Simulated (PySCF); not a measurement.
Gas-phase reaction: CF2 + C3H6 (cyclic) = 2 CH2CHF

Energies from PySCF, thermal terms from the rigid-rotor harmonic-oscillator model, ideal gas at 1 bar. † marks an energy on the PBE0/def2-TZVP geometry and frequencies; other levels use their own. CCSD(T) freezes the core. 6-31G* has spherical d functions here. All species are closed-shell singlets. CCSD(T) isn't extrapolated to the basis-set limit; its ΔH°(298 K) is -128.5 kJ in def2-SVP and -137.7 kJ in def2-TZVPP. The harmonic model lacks anharmonicity and excited electronic states, which grow with temperature; levels with a mode under 35 cm⁻¹ are left out.

| level | ΔE electronic, kJ | ΔH°(298 K), kJ | ΔS°(298 K), J/K | ΔG°(1200 K), kJ |
|---|---|---|---|---|
| CCSD(T)/def2-SVP† | -129 | -128 | 27 | -163 |
| HF/6-31G* | -118 | -116 | 26 | -150 |
| PBE/def2-TZVP† | -144 | -144 | 27 | -179 |
| PBE0/def2-QZVP† | -138 | -138 | 27 | -173 |
| LDA/def2-TZVP† | -142 | -142 | 27 | -177 |
| ωB97X-V/def2-TZVP† | -123 | -123 | 27 | -157 |
ΔH° is lowest at PBE/def2-TZVP† and highest at HF/6-31G*. No reference value is set beside these.
